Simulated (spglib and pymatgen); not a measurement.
Space group Fm-3m (No. 225); a = b = c = 11.8715 Å, α = β = γ = 90.00°

| atom | site | symmetry | x | y | z |
|---|---|---|---|---|---|
| Rb | 8c | -43m | 0.2500 | 0.2500 | 0.2500 |
| Rb | 4b | m-3m | 0.5000 | 0.5000 | 0.5000 |
| Tl | 4a | m-3m | 0.0000 | 0.0000 | 0.0000 |
| Br | 24e | 4m.m | 0.0000 | 0.0000 | 0.2312 |

### Question
Expand the sites to the full conventional cell.

### Answer
40 atoms, in fractional coordinates:

| atom | x | y | z |
|---|---|---|---|
| Rb | 0.2500 | 0.2500 | 0.2500 |
| Rb | 0.2500 | 0.2500 | 0.7500 |
| Rb | 0.2500 | 0.7500 | 0.2500 |
| Rb | 0.2500 | 0.7500 | 0.7500 |
| Rb | 0.7500 | 0.2500 | 0.2500 |
| Rb | 0.7500 | 0.2500 | 0.7500 |
| Rb | 0.7500 | 0.7500 | 0.2500 |
| Rb | 0.7500 | 0.7500 | 0.7500 |
| Rb | 0.0000 | 0.0000 | 0.5000 |
| Rb | 0.0000 | 0.5000 | 0.0000 |
| Rb | 0.5000 | 0.0000 | 0.0000 |
| Rb | 0.5000 | 0.5000 | 0.5000 |
| Tl | 0.0000 | 0.0000 | 0.0000 |
| Tl | 0.0000 | 0.5000 | 0.5000 |
| Tl | 0.5000 | 0.0000 | 0.5000 |
| Tl | 0.5000 | 0.5000 | 0.0000 |
| Br | 0.0000 | 0.0000 | 0.2312 |
| Br | 0.0000 | 0.0000 | 0.7688 |
| Br | 0.0000 | 0.2312 | 0.0000 |
| Br | 0.0000 | 0.2688 | 0.5000 |
| Br | 0.0000 | 0.5000 | 0.2688 |
| Br | 0.0000 | 0.5000 | 0.7312 |
| Br | 0.0000 | 0.7312 | 0.5000 |
| Br | 0.0000 | 0.7688 | 0.0000 |
| Br | 0.2312 | 0.0000 | 0.0000 |
| Br | 0.2312 | 0.5000 | 0.5000 |
| Br | 0.2688 | 0.0000 | 0.5000 |
| Br | 0.2688 | 0.5000 | 0.0000 |
| Br | 0.5000 | 0.0000 | 0.2688 |
| Br | 0.5000 | 0.0000 | 0.7312 |
| Br | 0.5000 | 0.2312 | 0.5000 |
| Br | 0.5000 | 0.2688 | 0.0000 |
| Br | 0.5000 | 0.5000 | 0.2312 |
| Br | 0.5000 | 0.5000 | 0.7688 |
| Br | 0.5000 | 0.7312 | 0.0000 |
| Br | 0.5000 | 0.7688 | 0.5000 |
| Br | 0.7312 | 0.0000 | 0.5000 |
| Br | 0.7312 | 0.5000 | 0.0000 |
| Br | 0.7688 | 0.0000 | 0.0000 |
| Br | 0.7688 | 0.5000 | 0.5000 |

Structure: Materials Project mp-1114103, relaxed with DFT. (spglib and pymatgen; tolerance 0.01 Å.)
